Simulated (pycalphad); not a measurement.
CALPHAD calculation (pycalphad, COST 507 light-alloy database (1999)), 1 atm. The database dates from 1999; later assessments differ in places, in temperatures and in the compounds included. Phase fractions are per mole of atoms.

Problem. Give the equilibrium state of Al-51.65Zn (wt.%) at 825 K.

Solution. liquid, fraction 0.807, with 56.3 Zn wt.%; fcc, fraction 0.193, with 27.3 Zn wt.%.

Problem. Give the equilibrium state of Al-51.65Zn (wt.%) at 475 K.

Solution. fcc, fraction 0.736, with 13.4 Zn wt.%; hcp (Zn), fraction 0.264, with 99.73 Zn wt.%.
